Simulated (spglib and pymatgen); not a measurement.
Tm(MnSn)6 in P6/mmm

Space group P6/mmm (No. 191); a = b = 5.6704 Å, c = 9.1439 Å, α = β = 90.00°, γ = 120.00°

```csv
atom,site,symmetry,x,y,z
Tm,1a,6/mmm,0.0000,0.0000,0.0000
Mn,6i,2mm,0.5000,0.5000,0.2468
Sn,2d,-6m2,0.3333,0.6667,0.5000
Sn,2e,6mm,0.0000,0.0000,0.3335
Sn,2c,-6m2,0.3333,0.6667,0.0000
```

**Question.** Generate every atomic position in the conventional cell.

**Answer.** 13 atoms, in fractional coordinates:

| atom | x | y | z |
|---|---|---|---|
| Tm | 0.0000 | 0.0000 | 0.0000 |
| Mn | 0.0000 | 0.5000 | 0.2468 |
| Mn | 0.0000 | 0.5000 | 0.7532 |
| Mn | 0.5000 | 0.0000 | 0.2468 |
| Mn | 0.5000 | 0.0000 | 0.7532 |
| Mn | 0.5000 | 0.5000 | 0.2468 |
| Mn | 0.5000 | 0.5000 | 0.7532 |
| Sn | 0.3333 | 0.6667 | 0.5000 |
| Sn | 0.6667 | 0.3333 | 0.5000 |
| Sn | 0.0000 | 0.0000 | 0.3335 |
| Sn | 0.0000 | 0.0000 | 0.6665 |
| Sn | 0.3333 | 0.6667 | 0.0000 |
| Sn | 0.6667 | 0.3333 | 0.0000 |

Structure: Materials Project mp-4298, relaxed with DFT. By spglib and pymatgen, symprec 0.01 Å.
